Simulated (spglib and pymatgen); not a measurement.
**Ta5Ge3: a form to analyse**

Space group I4/mcm (No. 140); a = b = 6.635 Å, c = 12.017 Å, α = β = γ = 90.00°

```json
[
 {"atom": "Ta", "site": "16l", "symmetry": "..m", "x": "0.3392", "y": "0.1608", "z": "0.1538"},
 {"atom": "Ta", "site": "4c", "symmetry": "4/m..", "x": "0.0000", "y": "0.0000", "z": "0.0000"},
 {"atom": "Ge", "site": "8h", "symmetry": "m.2m", "x": "0.1359", "y": "0.3641", "z": "0.0000"},
 {"atom": "Ge", "site": "4a", "symmetry": "422", "x": "0.0000", "y": "0.0000", "z": "0.2500"}
]
```

Task: Compute the powder pattern for Ag Kα radiation (λ = 0.560885 Å).

Result: Simulated powder pattern, Ag Kα, λ = 0.560885 Å (kinematic, ideal powder, no thermal factors, no anomalous dispersion; the 30 strongest lines at most, above 1 %, up to 2θ = 30°):

| 2θ (°) | d (Å) | I/Imax (%) | hkl |
|---|---|---|---|
| 8.70 | 3.698 | 4.2 | (112) |
| 11.08 | 2.904 | 7.4 | (202) |
| 11.17 | 2.881 | 15 | (211) |
| 12.73 | 2.530 | 16 | (114) |
| 13.51 | 2.384 | 100 | (213) |
| 13.73 | 2.346 | 9.0 | (220) |
| 14.47 | 2.227 | 22 | (204) |
| 15.36 | 2.098 | 44 | (310) |
| 16.10 | 2.003 | 15 | (006) |
| 19.47 | 1.659 | 2.6 | (400) |
| 20.25 | 1.595 | 4.8 | (411) |
| 20.66 | 1.564 | 6.1 | (330) |
| 21.36 | 1.513 | 2.4 | (332) |
| 21.65 | 1.493 | 17 | (413) |
| 21.76 | 1.486 | 9.7 | (217) |
| 21.79 | 1.484 | 7.2 | (420) |
| 22.27 | 1.452 | 6.3 | (404) |
| 22.32 | 1.449 | 17 | (316) |
| 23.33 | 1.387 | 13 | (334) |
| 25.36 | 1.277 | 3.8 | (406) |
| 26.30 | 1.233 | 7.3 | (336) |
| 26.55 | 1.221 | 5.2 | (318) |
| 26.63 | 1.218 | 9.7 | (219) |
| 27.17 | 1.194 | 5.1 | (514) |
| 27.21 | 1.192 | 3.1 | (426) |
| 27.55 | 1.178 | 17 | (523) |
| 27.64 | 1.174 | 5.1 | (417) |
| 27.67 | 1.173 | 3.5 | (440) |
| 28.54 | 1.138 | 2.8 | (530) |
| 29.38 | 1.106 | 6.8 | (600) |

Structure: Materials Project mp-17593, relaxed with DFT. (spglib and pymatgen; tolerance 0.01 Å.)
